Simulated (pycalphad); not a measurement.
Computed with pycalphad from the COST 507 light-alloy database (1999), at 1 atm. The data set is of 1999 and partly superseded. Amounts are mole fractions of atoms.

Task: Give the equilibrium state of Al-34.2Ce (at.%) at 902 °C.

Result: AL2_CEND, fraction 0.970, with 33.3 Ce at.%; LIQUID, fraction 0.030, with 62.6 Ce at.%.

Task: Give the equilibrium state of Al-34.2Ce (at.%) at 452 °C.

Result: 
```
T = 725.00 K, P = 101325 Pa, N = 1 mol of atoms
G = -79527 J/mol, H = -39978 J/mol, S = 54.55 J/(mol K)  (SER reference)
chemical potentials (J/mol): Al -83431, Ce -72016
phase             fraction      x(Al)      x(Ce)
AL2_CEND            0.9480     0.6667     0.3333
AL_CEND             0.0520     0.5000     0.5000
```

Database names, with the compositions (at.%) that they take in these runs: AL2_CEND: Al 67 Ce 33; AL_CEND: Al 50 Ce 50.
